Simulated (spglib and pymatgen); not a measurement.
Space group Pm-3m (No. 221); a = b = c = 4.043 Å, α = β = γ = 90.00°

| atom | site | symmetry | x | y | z |
|---|---|---|---|---|---|
| K | 1a | m-3m | 0.0000 | 0.0000 | 0.0000 |
| Br | 1b | m-3m | 0.5000 | 0.5000 | 0.5000 |

In a 2×2×2 supercell of the conventional cell, repeated periodically, the K atom at (0.0000, 0.0000, 0.0000) of the first cell is removed; no atom relaxes.

Question: Give the symmetry of the changed crystal and its independent sites.

Answer: Cubic, point group m-3m (order 48, from 48), Pearson symbol cP15. Geometry alone; nothing is said of energy. Sites in one of the equivalent settings:

Space group Pm-3m (No. 221); a = b = c = 8.0870 Å, α = β = γ = 90.00°

```json
[
 {"atom": "K", "site": "3d", "symmetry": "4/mm.m", "x": "0.0000", "y": "0.0000", "z": "0.5000"},
 {"atom": "K", "site": "3c", "symmetry": "4/mm.m", "x": "0.0000", "y": "0.5000", "z": "0.5000"},
 {"atom": "K", "site": "1b", "symmetry": "m-3m", "x": "0.5000", "y": "0.5000", "z": "0.5000"},
 {"atom": "Br", "site": "8g", "symmetry": ".3m", "x": "0.2500", "y": "0.2500", "z": "0.2500"}
]
```

Coordinates from mp-570891 of the Materials Project (computed, not measured). (spglib and pymatgen; tolerance 0.01 Å.)
